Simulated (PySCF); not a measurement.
Gas-phase reaction: 4 SnH2 + 2 H2O → SnO2 + 3 SnH4

Computed with PySCF (xtb for GFN2) and rigid-rotor harmonic-oscillator thermochemistry at 1 bar. † marks an energy on the PBE0/def2-TZVP geometry and frequencies; other levels use their own. MP2 freezes the core. All species are closed-shell singlets. B3LYP is the form with VWN-RPA correlation. Sn: scalar-relativistic def2 core potential, no spin-orbit coupling. SnH2, SnO2: computed as isolated molecules; such fragments, hydroxides, amides, oligomers or adducts are transient or little studied in the gas. MP2 isn't extrapolated to the basis-set limit; its ΔH°(298 K) is -28.4 kJ in def2-SVP and -37.3 kJ in def2-TZVPP. The harmonic model lacks anharmonicity and excited electronic states, which grow with temperature; levels with a mode under 35 cm⁻¹ are left out.

ΔH° and ΔS° at 298 K: B3LYP/def2-TZVP† 57 kJ, -354 J/K; BLYP/def2-TZVP† 35 kJ, -354 J/K; GFN2-xTB 354 kJ, -349 J/K; HF/def2-TZVP† 161 kJ, -354 J/K; M06-2X/def2-TZVP† 42 kJ, -354 J/K; MP2/def2-TZVPP† -37 kJ, -354 J/K.

Task: With the heat capacities included, give log10 K (1 bar) at 500, 1200, 1400, 2000, 2500 K from B3LYP/def2-TZVP†, BLYP/def2-TZVP†, GFN2-xTB, HF/def2-TZVP†, M06-2X/def2-TZVP†, MP2/def2-TZVPP†.

Result: 
```json
[
 {"T (K)": "500", "B3LYP/def2-TZVP†": "-24.5", "BLYP/def2-TZVP†": "-22.2", "GFN2-xTB": "-55.2", "HF/def2-TZVP†": "-35.3", "M06-2X/def2-TZVP†": "-22.9", "MP2/def2-TZVPP†": "-14.6"},
 {"T (K)": "1200", "B3LYP/def2-TZVP†": "-20.5", "BLYP/def2-TZVP†": "-19.5", "GFN2-xTB": "-33.3", "HF/def2-TZVP†": "-24.9", "M06-2X/def2-TZVP†": "-19.8", "MP2/def2-TZVPP†": "-16.3"},
 {"T (K)": "1400", "B3LYP/def2-TZVP†": "-19.9", "BLYP/def2-TZVP†": "-19.1", "GFN2-xTB": "-30.9", "HF/def2-TZVP†": "-23.7", "M06-2X/def2-TZVP†": "-19.3", "MP2/def2-TZVPP†": "-16.4"},
 {"T (K)": "2000", "B3LYP/def2-TZVP†": "-18.7", "BLYP/def2-TZVP†": "-18.1", "GFN2-xTB": "-26.5", "HF/def2-TZVP†": "-21.4", "M06-2X/def2-TZVP†": "-18.3", "MP2/def2-TZVPP†": "-16.2"},
 {"T (K)": "2500", "B3LYP/def2-TZVP†": "-18.0", "BLYP/def2-TZVP†": "-17.6", "GFN2-xTB": "-24.3", "HF/def2-TZVP†": "-20.2", "M06-2X/def2-TZVP†": "-17.7", "MP2/def2-TZVPP†": "-16.0"}
]
```
